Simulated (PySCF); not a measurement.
Precursor series Cd N(CH3)2-Br. Isolated molecules, 0 K electronic values unless said otherwise. One relaxed conformer stands for each flexible species; it need not be the lowest.

Quantity: redistribution energy (mixed species minus the weighted end members), in kcal/mol.

Case: 1 of 2 N(CH3)2 replaced by Br: [Cd(N(CH3)2)(Br)]. The other species in the difference include [Cd(N(CH3)2)2] (neutral, multiplicity 1). Geometry of [Cd(N(CH3)2)(Br)] (neutral, multiplicity 1, Å):

```xyz
11

Cd    -0.1367    -0.1056     0.1073
N     -2.0672    -0.1441    -0.5239
C     -2.7316    -1.4344    -0.6482
C     -2.4744     0.7891    -1.5657
H     -3.8324    -1.2928    -0.5780
H     -2.5375    -1.9615    -1.6121
H     -2.4358    -2.1106     0.1736
H     -2.2590     0.4430    -2.6042
H     -3.5724     0.9552    -1.5063
H     -1.9873     1.7708    -1.4276
Br     2.0719     0.0504     1.1063
```

Question: What is the computed redistribution energy (mixed species minus the weighted end members) (B3LYP/6-31G* (LANL2DZ on Cd) // TPSS-D3(BJ)/def2-SVP (PySCF))?

Answer: -1.25 kcal/mol.
